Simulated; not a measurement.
**Unnamed-code run on TlF (P1, 4 atoms in the cell): self-consistent single point**

Method of the run: PBE (plane waves, PAW; the unnamed code).

Input:

Input for the unnamed code:
```yaml
crystal:
  lattice:
    - [3.342733, -2.442821, 0.000000]
    - [3.342733, 2.442821, 0.000000]
    - [-1.213290, 0.000000, 7.219370]
  atoms:
    - { symbol: Tl, position: [0.006492, 0.475345, 0.005584] }
    - { symbol: Tl, position: [0.484987, -0.002034, 0.478430] }
    - { symbol: F, position: [0.586280, 0.442698, 0.258844] }
    - { symbol: F, position: [0.422241, 0.583992, 0.757141] }
basis:
  ecutwfc: 420.0 eV
kpoints:
  mp_grid: { grid: [5, 5, 3] }
hamiltonian:
  xc: pbe
  pseudopotentials: { kind: paw }
scf:
  occupations: { method: methfessel_paxton, width: 0.05 eV }
output:
  forces: true
  eigenvalues: true
  stress: true
```

Output, abridged:

```
WARN dft: RAYON_NUM_THREADS=1 ignored (pool sized by the plan → 1); use --threads N
Pseudopotentials: kind: paw
Pseudopotential: Tl, paw, valence charge 13
Pseudopotential: F, paw, valence charge 7
Crystal: 4 atoms, lattice volume = 117.902 Å³
Basis set: ecut = 420 eV, 2289 PW (Γ), exchange–correlation on 60×60×100 points (8 copies of the dense FFT grid, shifted against one another)
Bands: 24, of which v1, the nominal top of the filled ones, is band 20 counted from 1 (19 counted from 0)
Symmetry: 1 space group operations
Space group: P1 (ITA 1), of the structure as read, at distance tolerance 4.9e-5 Å
k-points: 38 of 75 (time reversal used)
Initial density: superposition of atomic densities (neutral atoms: chi_scale 0, normalization atom), corrected by the library's trained network
Initial wavefunctions: pseudopotential atomic-orbital guess
Eigensolver: davidson
Functional: x = pbe(κ = 0.804, μ = 0.2195149727645171), c = pbe(β = 0.06672455060314922)
SCF iter   1: F=—  HF=-24505.871533 eV  |F-HF|=—  |Δ(HF+E_count)|=         —  Δρ=1.26e-3  dr2=9.37e-4  ethr=1.77e-3  ⟨swp⟩=6.1  Hψ=3682  notcnv=0
all-band conjugate gradients solve this SCF's bands
preconditioner: auto → Resta (q_TF=auto, 2.278 Å⁻¹)
SCF iter   2: F=—  HF=-24505.874482 eV  |F-HF|=—  |Δ(HF+E_count)|=   2.95e-3  S|Δr|=    0.00e0  Δρ=7.21e-4  dr2=2.84e-4  ethr=2.34e-6  ⟨swp⟩=2.6  Hψ=2009  notcnv=0
SCF iter   3: F=—  HF=-24505.874591 eV  |F-HF|=—  |Δ(HF+E_count)|=   1.09e-4  S|Δr|=    0.00e0  Δρ=3.39e-4  dr2=1.00e-4  ethr=7.11e-7  ⟨swp⟩=2.0  Hψ=1672  notcnv=0
SCF iter   4: F=—  HF=-24505.874652 eV  |F-HF|=—  |Δ(HF+E_count)|=   6.11e-5  S|Δr|=    0.00e0  Δρ=6.91e-5  dr2=8.22e-6  ethr=2.51e-7  ⟨swp⟩=2.0  Hψ=1216  notcnv=0
SCF iter   5: F=—  HF=-24505.874698 eV  |F-HF|=—  |Δ(HF+E_count)|=   4.68e-5  S|Δr|=    0.00e0  Δρ=3.09e-5  dr2=1.20e-6  ethr=2.06e-8  ⟨swp⟩=2.0  Hψ=1216  notcnv=0
SCF iter   6: F=—  HF=-24505.874700 eV  |F-HF|=—  |Δ(HF+E_count)|=   1.47e-6  S|Δr|=    0.00e0  Δρ=4.16e-5  dr2=1.45e-6  ethr=3.00e-9  ⟨swp⟩=2.0  Hψ=1672  notcnv=0
SCF iter   7: F=-24505.874700 eV  HF=-24505.874700 eV  |F-HF|=3.44e-8  |Δ(HF+E_count)|=   2.33e-7  S|Δr|=    0.00e0  Δρ=6.80e-6  dr2=4.52e-8  ethr=2.50e-10  ⟨swp⟩=3.0  Hψ=3746  notcnv=0
SCF 1 converged in 7 iterations: F = -24505.874700 eV  dr2 = 4.52e-8
SCF converged after 7 iterations
Stability not checked (fill_not_monotonic)
Free energy (F): -24505.874700 eV
Harris-Foulkes:  -24505.874700 eV  (|F-HF|=3.44e-8)
Internal energy: -24505.874700 eV  (E = F + TS)
E sigma→0 (E₀):  -24505.874700 eV
Fermi energy:    3.535169 eV
Step filling:    the computed levels leave a gap of 2.7122 eV = 54.2 smearing widths
--- Per-component energies (eV) ---
  E_band       = -206.651739
  E_kinetic    = 1072.209877
  E_local      = -3694.437290  (includes V_loc(G=0)·N_el)
  E_nonlocal   = 782.544004
  E_hartree    = 1395.003762
  E_xc         = -620.804033
  E_vxc        = -487.255910  (∫ρ·V_xc dr)
  E_paw        = -20724.214495  (= ΣΔE_a)
  E_vpaw       = -669.727500  (= ΣTr[D̂ρ^β])
  E_aug_tail   = 0.004152  (compensation charges beyond the density's cutoff)
  E_ewald      = -2716.180677
  E_smearing   = 0.000000  (= −TS)
  E_closure    = -0.000000  (closes the sum)
  Σ components = -24505.874700   (vs F -24505.874700, Δ=0.00e0)
--- Forces (eV/Å), atoms counted from 1 ---
  atom   1  Tl     0.00837377     0.04132467    -0.38837842
  atom   2  Tl    -0.02189589     0.08032257     0.36634057
  atom   3  F     -0.02708491    -0.08812418    -0.05831439
  atom   4  F      0.04060028    -0.03356888     0.08031443
  max |Σ_I F_I| component: 4.58e-5 eV/Å
--- Stress (GPa, compression-positive) ---
       -1.672069       0.159849       0.469814
        0.159849      -1.671091       0.264840
        0.469813       0.264840      -1.969340
  P = ⅓ Tr σ = -1.7708 GPa (-17.708 kbar)
  The stress holds the Pulay correction. Without it, at fixed plane waves, as pw.x and ABINIT print it: P = -1.9997 GPa
--- Band table (eV; the first three rows and the last of 38) ---
  k-point 0: bands = ["-18.0781", "-17.3220", "-7.2067", "-7.1722", "-7.1240", "-7.0899", "-7.0692", "-7.0431", "-7.0161", "-6.9855", "-6.9539", "-6.9186", "-2.0615", "-1.8228", "0.3326", "0.4149", "0.6951", "1.1559", "1.2091", "2.1794", "5.1375", [...]
  k-point 1: bands = ["-18.0777", "-17.3225", "-7.2048", "-7.1728", "-7.1169", "-7.0872", "-7.0740", "-7.0418", "-7.0149", "-6.9840", "-6.9539", "-6.9274", "-2.0227", "-1.8952", "0.3457", "0.4231", "0.9462", "1.1464", "1.2127", "1.7097", "6.1077", [...]
  k-point 2: bands = ["-18.0740", "-17.3188", "-7.1815", "-7.1641", "-7.1297", "-7.0903", "-7.0726", "-7.0459", "-7.0142", "-6.9646", "-6.9463", "-6.9092", "-1.9325", "-1.7629", "0.3388", "0.4294", "0.7034", "1.1306", "1.1870", "2.0812", "5.6830", [...]
  k-point 37: bands = ["-18.0647", "-17.3106", "-7.1728", "-7.1330", "-7.1092", "-7.1063", "-7.0814", "-7.0494", "-6.9739", "-6.9424", "-6.9211", "-6.8941", "-1.6655", "-1.2961", "0.1155", "0.2474", "0.6604", "0.9782", "1.7574", "1.8661", "5.1063", [...]
```

The run converged in 7 iterations.

The starting cell was generated: these elements placed on a structure prototype, without a prior relaxation; it need not be a known phase or ordering of this composition. Its atoms were displaced at random. Spin-orbit coupling is off. The unnamed code's pressure includes its estimate of the finite-basis (Pulay) stress.
